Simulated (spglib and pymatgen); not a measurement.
Er$_{5}$(GeSb)$_{2}$ in Cmce

Space group Cmce (No. 64); a = 14.918 Å, b = 7.837 Å, c = 7.856 Å, α = β = γ = 90.00°

| atom | site | symmetry | x | y | z |
|---|---|---|---|---|---|
| Er | 16g | 1 | 0.1257 | 0.3390 | 0.1608 |
| Er | 4a | 2/m.. | 0.0000 | 0.0000 | 0.0000 |
| Ge | 8f | m.. | 0.0000 | 0.1430 | 0.3584 |
| Sb | 8d | 2.. | 0.2042 | 0.0000 | 0.0000 |

### Question
Do the factor-group analysis of the Γ-point phonons.

### Answer
Point group mmm, 18 atoms in the primitive cell, 54 modes. Γ = 6Ag + 6B1g + 6B2g + 6B3g + 6Au + 9B1u + 9B2u + 6B3u. Acoustic: B1u + B2u + B3u. IR active: 8B1u + 8B2u + 5B3u. Raman active: 6Ag + 6B1g + 6B2g + 6B3g. Silent: 6Au. (Labels as in phonopy's character tables, standard setting.)

Coordinates from mp-1213113 of the Materials Project (computed, not measured). By spglib and pymatgen, symprec 0.01 Å.
